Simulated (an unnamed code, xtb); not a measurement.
Dissociation curve of AsH (cation, charge +1), lowest doublet found (which spin is the ground state isn't settled by this scan). Each curve is given relative to its own lowest point between 1.24 and 1.90 Å, where full CI is lowest.

| R / Å | A | B | C | D |
|---|---|---|---|---|
| 1.08 | 377.0 | 387.5 | 390.9 | 421.4 |
| 1.17 | 203.7 | 210.0 | 213.2 | 198.9 |
| 1.24 | 116.6 | 120.8 | 123.6 | 103.9 |
| 1.32 | 53.4 | 55.8 | 58.1 | 43.6 |
| 1.36 | 32.7 | 34.6 | 36.5 | 25.8 |
| 1.42 | 12.5 | 13.6 | 14.9 | 9.4 |
| 1.46 | 4.7 | 5.4 | 6.3 | 3.5 |
| 1.53 | 0.0 | 0.0 | 0.0 | 0.0 |
| 1.57 | 1.3 | 0.9 | 0.4 | 0.9 |
| 1.62 | 6.2 | 5.3 | 4.0 | 4.3 |
| 1.71 | 21.8 | 19.7 | 17.2 | 15.3 |
| 1.79 | 41.0 | 37.4 | 33.6 | 29.1 |
| 1.90 | 72.2 | 65.9 | 60.3 | 52.4 |
| 2.04 | 115.7 | 104.5 | 96.4 | 85.5 |
| 2.17 | 156.0 | 139.5 | 128.9 | 115.7 |
| 2.38 | 209.3 | 189.2 | 174.3 | 160.8 |
| 2.64 | 250.0 | — | 214.4 | 209.0 |
| 2.97 | 276.1 | — | 242.4 | 256.0 |
| 3.33 | 289.5 | — | 255.1 | 289.2 |
| 3.73 | 298.2 | — | — | — |

Energies in kJ/mol.

Task: Assign the columns to these levels of theory: CASSCF(5,5)/aug-cc-pVTZ (unnamed code); GFN1-xTB run with xtb; CCSDT on ROHF/aug-cc-pVTZ, cores with 3d frozen (unnamed code); unrestricted CAM-B3LYP/aug-cc-pVTZ (unnamed code).

Result: A is UKS-CAM-B3LYP; B is ROCCSDT; C is CASSCF(5,5); D is GFN1-xTB.

A dash means that the run gave no value there, or that the column was ended at a point which the program doubted or which failed a test of continuity chosen for this set; such a test can also cut sound points.

The scan ran from 1.08 to 5.05 Å; beyond the distances shown full CI changes its symmetry label. The T1 diagnostic of CCSD on the restricted reference of ROCCSDT exceeds 0.045 at 2.64 Å. The unrestricted determinant behind UKS-CAM-B3LYP is spin-contaminated at 2.38 to 3.73 Å (<S²> up to 1.8, against 0.75 for a pure doublet).
